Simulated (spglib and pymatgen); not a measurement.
# NaEr(PS3)2: a form to analyse

The cell below is in an arbitrary setting: basis, origin, orientation and order of atoms are not standard.

```
NaEr(PS3)2
1.0
   -6.71358     7.17781     0.00000
    0.32750     0.53958     9.15500
    0.61362     7.71739     9.15500
Er Na P S
2 2 4 12
Direct
  0.12737   0.82035   0.18921
  0.17057   0.12295   0.38201
  0.62067   0.06155   0.41671
  0.67727   0.88175   0.15451
  0.49947   0.81115   0.97331
  0.08377   0.36435   0.95781
  0.79847   0.13215   0.59791
  0.21417   0.57895   0.61341
  0.85857   0.91845   0.27761
  0.98367   0.19295   0.61381
  0.80117   0.90755   0.60081
  0.31427   0.75035   0.95741
  0.84997   0.53625   0.29681
  0.27677   0.31605   0.68221
  0.00817   0.58755   0.60781
  0.43937   0.02485   0.29361
  0.49677   0.03575   0.97041
  0.44797   0.40705   0.27441
  0.28977   0.35575   0.96341
  0.02117   0.62725   0.88901
```

Task: Find the space group, the conventional cell and the occupied Wyckoff positions.

Result: Triclinic, point group -1, Pearson symbol aP20; the primitive cell holds 20 atoms. Sites, in one of the equivalent choices of origin:

Space group P-1 (No. 2); a = 7.000 Å, b = 7.184 Å, c = 9.177 Å, α = 86.55°, β = 87.95°, γ = 87.72°

| atom | site | symmetry | x | y | z |
|---|---|---|---|---|---|
| Na | 2i | 1 | 0.4717 | 0.3972 | 0.2790 |
| Er | 2i | 1 | 0.0216 | 0.8820 | 0.2523 |
| P | 2i | 1 | 0.6495 | 0.0382 | 0.0272 |
| P | 2i | 1 | 0.0652 | 0.6070 | 0.5649 |
| S | 2i | 1 | 0.1278 | 0.4756 | 0.7590 |
| S | 2i | 1 | 0.1653 | 0.1629 | 0.0495 |
| S | 2i | 1 | 0.2904 | 0.7016 | 0.4388 |
| S | 2i | 1 | 0.1408 | 0.1814 | 0.4381 |
| S | 2i | 1 | 0.6522 | 0.0326 | 0.2489 |
| S | 2i | 1 | 0.2990 | 0.7122 | 0.0758 |

Structure: Materials Project mp-12384, relaxed with DFT. By spglib and pymatgen, symprec 0.01 Å.
